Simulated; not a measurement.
The multiplicity is imposed and other spin states were not computed.

Level of theory: the program with r2SCAN-D4/def2-SVP. No frequencies were computed at this level.

Input for the program:
```yaml
crystal:
  periodic: [false, false, false]
  atoms:
    - { symbol: Cd, position_ang: [-0.448868, 0.019051, -0.718258] }
    - { symbol: O, position_ang: [-0.058593, -1.818737, -1.327163] }
    - { symbol: C, position_ang: [0.972983, -2.38777, -0.57032] }
    - { symbol: H, position_ang: [1.923266, -1.840791, -0.677772] }
    - { symbol: H, position_ang: [1.107483, -3.395532, -0.976223] }
    - { symbol: H, position_ang: [0.710894, -2.476157, 0.496319] }
    - { symbol: F, position_ang: [0.808757, 0.318041, 0.764182] }
basis:
  gaussian: { orbitals: def2-svp }
hamiltonian:
  xc: r2scan
  dispersion: d4
relax:
  max_steps: 150
```

Output:

```
Functional definition: r2SCAN
931 factors; their error is unknown
mean field evaluation 1: about -10395.7467 eV, gradient 7.1e1 eV
mean field evaluation 2: about -10262.3887 eV, gradient 2.2e2 eV
mean field evaluation 4: about -10404.7189 eV, gradient 3.1e1 eV
mean field evaluation 8: about -10406.6272 eV, gradient 2.3e-1 eV
mean field evaluation 16: about -10406.5943 eV, gradient 9.2e-4 eV
mean field -10406.59434837 eV, -382.4352884596 hartree, gradient 3.1e-5 eV, S^2 0.000000; 0 other end points of the search recorded, 0 dependent functions left out
reference -10406.59436159 eV, -382.4352889454 hartree; 23, 23 occupied and 65, 65 virtual orbitals, 931 factors
relax step   1: F+E_penalty+E_count = -10406.62184975 eV  Δ(F+E_penalty+E_count) = +0.000e0 eV  max|allowed force component| = 1.108e0 eV/Å  Δτ_max = 0.0000 Å  (29 SCF iters, accepted)
these checks for a lower state are left out or cut short: starts, cluster_reference, orbital_swaps, neighbouring_geometries, increment
931 factors; their error is unknown
mean field -10406.85606809 eV, -382.4449064819 hartree, gradient 7.5e-6 eV, S^2 0.000000; 0 other end points of the search recorded, 0 dependent functions left out
reference -10406.85608144 eV, -382.4449069726 hartree; 23, 23 occupied and 65, 65 virtual orbitals, 931 factors
relax step   2: F+E_penalty+E_count = -10406.88329314 eV  Δ(F+E_penalty+E_count) = -2.614e-1 eV  max|allowed force component| = 6.774e-1 eV/Å  Δτ_max = 0.1949 Å  (33 SCF iters, accepted)
these checks for a lower state are left out or cut short: starts, cluster_reference, orbital_swaps, neighbouring_geometries, increment
931 factors; their error is unknown
mean field evaluation 32: about -10407.0722 eV, gradient 1.0e-5 eV
mean field -10407.07216621 eV, -382.4528479412 hartree, gradient 1.0e-5 eV, S^2 0.000000; 0 other end points of the search recorded, 0 dependent functions left out
reference -10407.07217977 eV, -382.4528484398 hartree; 23, 23 occupied and 65, 65 virtual orbitals, 931 factors
relax step   3: F+E_penalty+E_count = -10407.09916529 eV  Δ(F+E_penalty+E_count) = -2.159e-1 eV  max|allowed force component| = 7.723e-1 eV/Å  Δτ_max = 0.1991 Å  (32 SCF iters, accepted)
these checks for a lower state are left out or cut short: starts, cluster_reference, orbital_swaps, neighbouring_geometries, increment
931 factors; their error is unknown
mean field -10407.26943369 eV, -382.4600973876 hartree, gradient 2.7e-5 eV, S^2 0.000000; 0 other end points of the search recorded, 0 dependent functions left out
reference -10407.26944762 eV, -382.4600978994 hartree; 23, 23 occupied and 65, 65 virtual orbitals, 931 factors
relax step   4: F+E_penalty+E_count = -10407.29618354 eV  Δ(F+E_penalty+E_count) = -1.970e-1 eV  max|allowed force component| = 7.353e-1 eV/Å  Δτ_max = 0.1965 Å  (30 SCF iters, accepted)
these checks for a lower state are left out or cut short: starts, cluster_reference, orbital_swaps, neighbouring_geometries, increment
931 factors; their error is unknown
mean field -10407.44071329 eV, -382.4663917968 hartree, gradient 2.0e-5 eV, S^2 0.000000; 0 other end points of the search recorded, 0 dependent functions left out
reference -10407.44072740 eV, -382.4663923152 hartree; 23, 23 occupied and 65, 65 virtual orbitals, 931 factors
relax step   5: F+E_penalty+E_count = -10407.46717500 eV  Δ(F+E_penalty+E_count) = -1.710e-1 eV  max|allowed force component| = 6.888e-1 eV/Å  Δτ_max = 0.1954 Å  (31 SCF iters, accepted)
these checks for a lower state are left out or cut short: starts, cluster_reference, orbital_swaps, neighbouring_geometries, increment
931 factors; their error is unknown
mean field -10407.60414142 eV, -382.4723976698 hartree, gradient 1.6e-5 eV, S^2 0.000000; 0 other end points of the search recorded, 0 dependent functions left out
reference -10407.60415570 eV, -382.4723981947 hartree; 23, 23 occupied and 65, 65 virtual orbitals, 931 factors
relax step   6: F+E_penalty+E_count = -10407.63027991 eV  Δ(F+E_penalty+E_count) = -1.631e-1 eV  max|allowed force component| = 3.965e-1 eV/Å  Δτ_max = 0.2000 Å  (31 SCF iters, accepted)
these checks for a lower state are left out or cut short: starts, cluster_reference, orbital_swaps, neighbouring_geometries, increment
931 factors; their error is unknown
mean field -10407.73345027 eV, -382.4771496822 hartree, gradient 1.4e-5 eV, S^2 0.000000; 0 other end points of the search recorded, 0 dependent functions left out
reference -10407.73346463 eV, -382.4771502100 hartree; 23, 23 occupied and 65, 65 virtual orbitals, 931 factors
relax step   7: F+E_penalty+E_count = -10407.75923812 eV  Δ(F+E_penalty+E_count) = -1.290e-1 eV  max|allowed force component| = 3.798e-1 eV/Å  Δτ_max = 0.2000 Å  (31 SCF iters, accepted)
these checks for a lower state are left out or cut short: starts, cluster_reference, orbital_swaps, neighbouring_geometries, increment
931 factors; their error is unknown
mean field evaluation 64: about -10407.8328 eV, gradient 2.3e-1 eV
mean field -10407.83309900 eV, -382.4808117056 hartree, gradient 1.4e-5 eV, S^2 0.000000; 0 other end points of the search recorded, 0 dependent functions left out
reference -10407.83311340 eV, -382.4808122346 hartree; 23, 23 occupied and 65, 65 virtual orbitals, 931 factors
relax step   8: F+E_penalty+E_count = -10407.85850809 eV  Δ(F+E_penalty+E_count) = -9.927e-2 eV  max|allowed force component| = 2.065e-1 eV/Å  Δτ_max = 0.2000 Å  (31 SCF iters, accepted)
these checks for a lower state are left out or cut short: starts, cluster_reference, orbital_swaps, neighbouring_geometries, increment
931 factors; their error is unknown
mean field -10407.89038521 eV, -382.4829169351 hartree, gradient 1.6e-5 eV, S^2 0.000000; 0 other end points of the search recorded, 0 dependent functions left out
reference -10407.89039962 eV, -382.4829174646 hartree; 23, 23 occupied and 65, 65 virtual orbitals, 931 factors
relax step   9: F+E_penalty+E_count = -10407.91553151 eV  Δ(F+E_penalty+E_count) = -5.702e-2 eV  max|allowed force component| = 3.152e-1 eV/Å  Δτ_max = 0.2000 Å  (37 SCF iters, accepted)
these checks for a lower state are left out or cut short: starts, cluster_reference, orbital_swaps, neighbouring_geometries, increment
931 factors; their error is unknown
mean field -10407.90773115 eV, -382.4835543866 hartree, gradient 1.7e-5 eV, S^2 0.000000; 0 other end points of the search recorded, 0 dependent functions left out
reference -10407.90774542 eV, -382.4835549110 hartree; 23, 23 occupied and 65, 65 virtual orbitals, 931 factors
relax step  10: F+E_penalty+E_count = -10407.93250397 eV  Δ(F+E_penalty+E_count) = -1.697e-2 eV  max|allowed force component| = 3.146e-1 eV/Å  Δτ_max = 0.2000 Å  (36 SCF iters, accepted)
these checks for a lower state are left out or cut short: starts, cluster_reference, orbital_swaps, neighbouring_geometries, increment
931 factors; their error is unknown
mean field -10407.91902266 eV, -382.4839693420 hartree, gradient 2.0e-5 eV, S^2 0.000000; 0 other end points of the search recorded, 0 dependent functions left out
reference -10407.91903699 eV, -382.4839698684 hartree; 23, 23 occupied and 65, 65 virtual orbitals, 931 factors
relax step  11: F+E_penalty+E_count = -10407.94382214 eV  Δ(F+E_penalty+E_count) = -1.132e-2 eV  max|allowed force component| = 2.044e-1 eV/Å  Δτ_max = 0.0434 Å  (30 SCF iters, accepted)
these checks for a lower state are left out or cut short: starts, cluster_reference, orbital_swaps, neighbouring_geometries, increment
931 factors; their error is unknown
mean field evaluation 96: about -10407.9200 eV, gradient 4.6e-4 eV
mean field -10407.91995361 eV, -382.4840035535 hartree, gradient 1.6e-5 eV, S^2 0.000000; 0 other end points of the search recorded, 0 dependent functions left out
reference -10407.91996792 eV, -382.4840040795 hartree; 23, 23 occupied and 65, 65 virtual orbitals, 931 factors
relax step  12: F+E_penalty+E_count = -10407.94477378 eV  Δ(F+E_penalty+E_count) = -9.516e-4 eV  max|allowed force component| = 1.483e-2 eV/Å  Δτ_max = 0.0099 Å  (31 SCF iters, accepted)
these checks for a lower state are left out or cut short: starts, cluster_reference, orbital_swaps, neighbouring_geometries, increment
931 factors; their error is unknown
mean field -10407.91996986 eV, -382.4840041508 hartree, gradient 1.6e-5 eV, S^2 0.000000; 0 other end points of the search recorded, 0 dependent functions left out
reference -10407.91998418 eV, -382.4840046770 hartree; 23, 23 occupied and 65, 65 virtual orbitals, 931 factors
relax step  13: F+E_penalty+E_count = -10407.94479608 eV  Δ(F+E_penalty+E_count) = -2.230e-5 eV  max|allowed force component| = 5.639e-3 eV/Å  Δτ_max = 0.0049 Å  (32 SCF iters, accepted)
931 factors; their error is unknown
mean field -10407.91996986 eV, -382.4840041508 hartree, gradient 1.6e-5 eV, S^2 0.000000; 1 other end points of the search recorded, 0 dependent functions left out
reference -10407.91998418 eV, -382.4840046770 hartree; 23, 23 occupied and 65, 65 virtual orbitals, 931 factors
Total energy: -10407.94481039 eV, -382.4849170236 hartree
Atom 0 at     0.114630     0.049019    -0.111231 Å, force     0.000104    -0.003790    -0.002044 eV/Å
Atom 1 at     0.121029    -1.669896    -1.053661 Å, force    -0.003364     0.005639    -0.000214 eV/Å
Atom 2 at     1.010549    -2.696276    -0.701303 Å, force     0.004798    -0.001802     0.003812 eV/Å
Atom 3 at     2.079834    -2.424811    -0.824297 Å, force    -0.000545    -0.000717    -0.000430 eV/Å
Atom 4 at     0.821193    -3.555958    -1.371002 Å, force    -0.000568    -0.000610    -0.000951 eV/Å
Atom 5 at     0.880370    -3.065581     0.337377 Å, force    -0.000146    -0.000492    -0.000861 eV/Å
Atom 6 at    -0.011682     1.781608     0.714882 Å, force    -0.000278     0.001771     0.000688 eV/Å
Dipole moment:     0.182914    -0.335085     0.003989 e Å
```

Cost: very roughly 50 core-seconds.
